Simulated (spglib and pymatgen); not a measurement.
## Er4Ge6Ir7 in Im-3m

Space group Im-3m (No. 229); a = b = c = 8.3124 Å, α = β = γ = 90.00°

```json
[
 {"atom": "Er", "site": "8c", "symmetry": ".-3m", "x": "0.2500", "y": "0.2500", "z": "0.2500"},
 {"atom": "Ge", "site": "12e", "symmetry": "4m.m", "x": "0.0000", "y": "0.0000", "z": "0.3179"},
 {"atom": "Ir", "site": "12d", "symmetry": "-4m.2", "x": "0.0000", "y": "0.2500", "z": "0.5000"},
 {"atom": "Ir", "site": "2a", "symmetry": "m-3m", "x": "0.0000", "y": "0.0000", "z": "0.0000"}
]
```

Generate every atomic position in the conventional cell.

34 atoms, in fractional coordinates:

```tsv
atom	x	y	z
Er	0.2500	0.2500	0.2500
Er	0.2500	0.2500	0.7500
Er	0.2500	0.7500	0.2500
Er	0.2500	0.7500	0.7500
Er	0.7500	0.2500	0.2500
Er	0.7500	0.2500	0.7500
Er	0.7500	0.7500	0.2500
Er	0.7500	0.7500	0.7500
Ge	0.0000	0.0000	0.3179
Ge	0.0000	0.0000	0.6821
Ge	0.0000	0.3179	0.0000
Ge	0.0000	0.6821	0.0000
Ge	0.1821	0.5000	0.5000
Ge	0.3179	0.0000	0.0000
Ge	0.5000	0.1821	0.5000
Ge	0.5000	0.5000	0.1821
Ge	0.5000	0.5000	0.8179
Ge	0.5000	0.8179	0.5000
Ge	0.6821	0.0000	0.0000
Ge	0.8179	0.5000	0.5000
Ir	0.0000	0.2500	0.5000
Ir	0.0000	0.5000	0.2500
Ir	0.0000	0.5000	0.7500
Ir	0.0000	0.7500	0.5000
Ir	0.2500	0.0000	0.5000
Ir	0.2500	0.5000	0.0000
Ir	0.5000	0.0000	0.2500
Ir	0.5000	0.0000	0.7500
Ir	0.5000	0.2500	0.0000
Ir	0.5000	0.7500	0.0000
Ir	0.7500	0.0000	0.5000
Ir	0.7500	0.5000	0.0000
Ir	0.0000	0.0000	0.0000
Ir	0.5000	0.5000	0.5000
```

Structure: Materials Project mp-1189162, relaxed with DFT. Worked out with spglib and pymatgen to 0.01 Å.
